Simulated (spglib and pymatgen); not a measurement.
MnFeSi₂: one structure

Space group P2₁ (No. 4); a = 4.4617 Å, b = 4.4431 Å, c = 4.4816 Å, α = 90.00°, β = 90.38°, γ = 90.00°

```
atom  site  symmetry       x       y       z
----  ----  --------  ------  ------  ------
Mn      2a         1  0.3693  0.1374  0.3934
Fe      2a         1  0.8603  0.3614  0.1147
Si      2a         1  0.1490  0.6580  0.4016
Si      2a         1  0.3370  0.3432  0.9100
```

Which reflections appear in the electron diffraction pattern down [1 -1 0]?

one of each Friedel pair, out to 0.95 1/Å (kinematic intensities, thin crystal, no double diffraction; above 0.5 % of the strongest):

```
hkl     g (1/Å)  d (Å)  I (%)
------  -------  -----  -----
110       0.318  3.148    7.2
1 1 -1    0.387  2.582     40
111       0.389  2.571     47
002       0.446  2.241     43
1 1 -2    0.547  1.830     77
112       0.549  1.822    100
220       0.635  1.574    2.5
2 2 -1    0.672  1.487    9.1
221       0.674  1.483    5.3
1 1 -3    0.740  1.352     24
113       0.742  1.347     30
2 2 -2    0.775  1.291     22
222       0.778  1.285     17
004       0.893  1.120     90
2 2 -3    0.921  1.086    1.0
1 1 -4    0.946  1.057    8.2
```

Coordinates from mp-1221619 of the Materials Project (computed, not measured). Analysis: spglib and pymatgen, 0.01 Å.
